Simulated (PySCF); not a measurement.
Gas-phase reaction: SiCl2 + Cl + F ⇌ SiCl3F

Energies from PySCF, thermal terms from the rigid-rotor harmonic-oscillator model, ideal gas at 1 bar. † marks an energy on the PBE0/def2-TZVP geometry and frequencies; other levels use their own. 6-31G* has spherical d functions here. Open shells (unrestricted): Cl (multiplicity 2), F (multiplicity 2); the rest are closed-shell singlets. Spin-orbit splitting is ignored; it lowers the true energy and changes the entropy of Cl, F. B3LYP is the form with VWN-RPA correlation.

ωB97X-V/def2-TZVP† gives ΔH°(298 K) = -933 kJ.

Task: What do PBE/def2-SVP, B3LYP/6-31G*, PBE0/def2-TZVP give?

Result: PBE/def2-SVP: -905 kJ; B3LYP/6-31G*: -861 kJ; PBE0/def2-TZVP: -910 kJ. For scale, ΔH°(298 K) is -933 kJ at this level, -922 kJ at ωB97M-V/def2-TZVP†, and runs from -1059 to -688 kJ over the 20 levels computed.
